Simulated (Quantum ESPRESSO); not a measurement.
CsRb₂AlF₆, space group Fm-3m (No. 225):

```
AlCsRb2F6
1.0
    0.00000     4.64596     4.64596
    4.64596     0.00000     4.64596
    4.64596     4.64596     0.00000
Cs Rb Al F
1 2 1 6
Cartesian
  4.64596   4.64596   4.64596
  6.96895   6.96895   6.96895
  2.32298   2.32298   2.32298
  0.00000   0.00000   0.00000
  1.84110   4.64596   4.64596
  7.45083   4.64596   4.64596
  4.64596   1.84110   4.64596
  4.64596   7.45083   4.64596
  4.64596   4.64596   1.84110
  4.64596   4.64596   7.45083
```
Geometry: a computed entry of the Materials Project; it was not checked against measured cells. It is CsRb2AlF6 in Fm-3m; whether this form has been observed was not checked. Stability against distortions was not tested.

| site | Wyckoff letter | site symmetry |
|---|---|---|
| Cs | b | m-3m |
| Rb | c | -43m |
| Al | a | m-3m |
| F | e | 4mm |

Cores are frozen. Against all-electron runs on small test molecules, this scheme's |Vzz| missed by −6 to +4 % (−29 % in KF) on F.

### Question
Where does symmetry force the field gradient to vanish or to be axial, and what does a PBE PAW density (pw.x of a modified build of Quantum ESPRESSO, JTH datasets) with the all-electron reconstruction of Petrilli and co-workers give?

### Answer
```tsv
site	by symmetry	Vzz (a.u.)	η_Q
Cs	vanishes (cubic site)	0	–
Rb	vanishes (cubic site)	0	–
Al	vanishes (cubic site)	0	–
F	axial, η = 0 (an axis of order 3 or more)	0.566	0.00
```
